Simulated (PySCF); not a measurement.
Gas-phase reaction: ZrOCl2 + 3 F + 2 ClO ⇌ ZrCl4 + 3 FO

Computed with PySCF (xtb for GFN2) and rigid-rotor harmonic-oscillator thermochemistry at 1 bar. † marks an energy on the PBE0/def2-TZVP geometry and frequencies; other levels use their own. Open shells (unrestricted): F (multiplicity 2), ClO (multiplicity 2), FO (multiplicity 2); the rest are closed-shell singlets. GFN2 has no spin-polarisation term. Spin-orbit splitting is ignored; it lowers the true energy and changes the entropy of F, ClO, FO. B3LYP is the form with VWN-RPA correlation. Zr: scalar-relativistic def2 core potential, no spin-orbit coupling. ZrOCl2: computed as isolated molecules; such fragments, hydroxides, amides, oligomers or adducts are transient or little studied in the gas.

GFN2-xTB gives ΔH°(298 K) = -311 kJ.

What do r2SCAN/def2-TZVP†, PBE0/def2-TZVP, B3LYP/def2-TZVP† give?

r2SCAN/def2-TZVP†: -410 kJ; PBE0/def2-TZVP: -383 kJ; B3LYP/def2-TZVP†: -379 kJ. For scale, ΔH°(298 K) is -311 kJ at this level, -395 kJ at ωB97M-V/def2-TZVP†, and runs from -597 to -311 kJ over the 13 levels computed († marks an energy on the PBE0/def2-TZVP geometry).
